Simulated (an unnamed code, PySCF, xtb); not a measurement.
Gas-phase reaction in SMILES: C[Si](C)([PH-])P → [CH2-][Si](C)(P)P
Each molecule is optimised on its own at B3LYP-D3(BJ)/def2-TZVP (unnamed code), one conformer each, not searched for the lowest. Frequencies are from the unnamed code or PySCF.

Property: isomerisation energy (enthalpy at 298 K, with B3LYP-D3(BJ) rigid-rotor harmonic-oscillator terms), in kcal/mol. Cores are frozen in the correlated levels unless marked. Spin-orbit coupling is left out. No relativistic terms. Anions need diffuse functions: aug- sets have them; def2-D sets add few; the other sets have none. CBS marks a two-point X^-3 extrapolation of the correlation energy; Hartree-Fock from the larger set. The bracket is a focal-point correction in the basis named.

```csv
level,program,isomerisation energy (kcal/mol),minus last row
GFN1-xTB,xtb,3.2,-26.1
PBE/def2-TZVPD,unnamed code,27.2,-2.1
r2SCAN-D3(BJ)/def2-TZVPD,unnamed code + dftd3,28.6,-0.7
B3LYP-D3(BJ)/def2-TZVPD,unnamed code + dftd3,27.6,-1.7
B3LYP/def2-TZVPD,unnamed code,27.7,-1.6
PBE0-D3(BJ)/def2-TZVP,unnamed code + dftd3,29.2,-0.1
PBE0/def2-TZVP,unnamed code,29.2,-0.1
BHLYP-D3(BJ)/def2-TZVPD,unnamed code + dftd3,29.7,0.4
HSE06-D3(BJ)/def2-TZVPD,unnamed code + dftd3,29.2,-0.1
LC-wPBE-D3(BJ)/def2-TZVPD,unnamed code + dftd3,30.3,1.0
B2PLYP/def2-TZVPD,unnamed code,28.5,-0.8
PBE-QIDH/def2-TZVPD,unnamed code,30.5,1.2
MP2/STO-3G,unnamed code,34.9,5.6
MP2/6-31G*,unnamed code,36.7,7.4
MP2/aug-cc-pV(D+d)Z,unnamed code,29.1,-0.2
CCSD/6-31G*,unnamed code,36.4,7.1
CCSD(T)/aug-cc-pV(T+d)Z,unnamed code,29.4,0.1
CCSD(T)/cc-pV(T+d)Z,unnamed code,29.6,0.3
CCSD(T)/cc-pVTZ,unnamed code,30.3,1.0
CCSD(T)/cc-pV(Q+d)Z,unnamed code,29.5,0.2
"RI-MP2/CBS(aug-cc-pV(T+d)Z,aug-cc-pV(Q+d)Z)+[CCSD(T)-MP2]/aug-cc-pV(T+d)Z",unnamed code,29.3,0.0
```
